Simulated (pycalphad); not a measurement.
Computed with pycalphad from the COST 507 light-alloy database (1999), at 1 atm. The database dates from 1999; later assessments differ in places, in temperatures and in the compounds included. Amounts are mole fractions of atoms. Diffusion is slow at the low end, where real alloys seldom reach equilibrium.

Give the equilibrium state of Mn-2.597Al (wt.%) at 577 °C.

CUB_A13, fraction 0.804, with 2.8 Al wt.%; CBCC_A12, fraction 0.196, with 1.7 Al wt.%.

CBCC_A12 is α-Mn; CUB_A13 is β-Mn.
